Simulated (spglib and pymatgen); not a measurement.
Simulated powder pattern, Co Kα, λ = 1.79026 Å (kinematic, ideal powder, no thermal factors, no anomalous dispersion; the 14 strongest lines at most, above 1 %, up to 2θ = 90°):

| 2θ (°) | I/Imax (%) |
|---|---|
| 26.53 | 6.0 |
| 37.87 | 17 |
| 46.83 | 100 |
| 54.63 | 56 |
| 61.73 | 3.0 |
| 68.39 | 5.5 |
| 80.92 | 34 |
| 86.99 | 1.8 |

Task: To which candidate does the pattern belong?
A. Zr4Rh2N, Fd-3m, origin choice 1 (No. 227), a = b = c = 12.3973 Å, α = β = γ = 90.00°
B. Mn3RhN, Pm-3m (No. 221), a = b = c = 3.9014 Å, α = β = γ = 90.00°
C. Mn12Ge4N3, P4/m (No. 83), a = b = 5.5076 Å, c = 8.0974 Å, α = β = γ = 90.00°

Result: B, Mn3RhN, Pm-3m (No. 221), a = b = c = 3.9014 Å, α = β = γ = 90.00°

Other candidates: Mn12Ge4N3, DFT-relaxed, Materials Project mp-1222504; Zr4Rh2N, DFT-relaxed, Materials Project mp-1194108.

Coordinates from mp-582028 of the Materials Project (computed, not measured). Analysis: spglib and pymatgen, 0.01 Å.
